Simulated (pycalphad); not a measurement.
An equivalent pycalphad script:

```python
from pycalphad import Database, equilibrium, calculate, variables as v
import numpy as np
db = Database('COST507.tdb')
comps = ['AL', 'MG', 'MN', 'VA']
phases = ['AL11MN4', 'AL12MN', 'AL4MN', 'AL6MN', 'AL8MN5_D810', 'ALMGMN_T', 'ALMG_BETA', 'ALMG_EPS', 'ALMG_GAMMA', 'BCC_A2', 'CBCC_A12', 'CUB_A13', 'FCC_A1', 'HCP_A3', 'LIQUID']
eq = equilibrium(db, comps, phases, {v.X('MG'): 0.0832, v.X('MN'): 0.0179, v.T: np.arange(1650, 349, -50), v.P: 101325, v.N: 1}, output=['HM', 'SM'])
```

Source of the numbers: pycalphad with the COST 507 light-alloy database (1999); pressure 1 atm. No gas phase is included, though pure Mg would boil below 1377 °C. The data set is of 1999 and partly superseded. Phase fractions are per mole of atoms. Kinetics are ignored, which matters at the lower temperatures.

Results at three of the temperatures:

```
T = 1600.00 K, P = 101325 Pa, N = 1 mol of atoms
G = -97570 J/mol, H = 48398 J/mol, S = 91.23 J/(mol K)  (SER reference)
chemical potentials (J/mol): Al -93192, Mg -129423, Mn -169405
phase             fraction      x(Al)      x(Mg)      x(Mn)
LIQUID              1.0000     0.8989     0.0832     0.0179
```

```
T = 1350.00 K, P = 101325 Pa, N = 1 mol of atoms
G = -75428 J/mol, H = 40341 J/mol, S = 85.75 J/(mol K)  (SER reference)
chemical potentials (J/mol): Al -71503, Mg -103201, Mn -143439
phase             fraction      x(Al)      x(Mg)      x(Mn)
LIQUID              1.0000     0.8989     0.0832     0.0179
```

```
T = 1300.00 K, P = 101325 Pa, N = 1 mol of atoms
G = -71170 J/mol, H = 38732 J/mol, S = 84.54 J/(mol K)  (SER reference)
chemical potentials (J/mol): Al -67334, Mg -98139, Mn -138488
phase             fraction      x(Al)      x(Mg)      x(Mn)
LIQUID              1.0000     0.8989     0.0832     0.0179
```

Changes of the phase set, refined by bisection:

```csv
T (°C),phases above,phases below
723.5,liquid,AL4MN + liquid
675.8,AL4MN + liquid,AL4MN + AL6MN + liquid
675.2,AL4MN + AL6MN + liquid,AL6MN + liquid
616.0,AL6MN + liquid,AL6MN + fcc + liquid
525.3,AL6MN + fcc + liquid,AL6MN + fcc
338.6,AL6MN + fcc,AL6MN + ALMG_BETA + fcc
167 ± 1,AL6MN + ALMG_BETA + fcc,AL12MN + ALMG_BETA + fcc
```

Database names, with the compositions (at.%) that they take in these runs: AL4MN: Al 80 Mn 20; AL6MN: Al 86 Mn 14; ALMG_BETA: Al 61 Mg 39; AL12MN: Al 92 Mn 8.
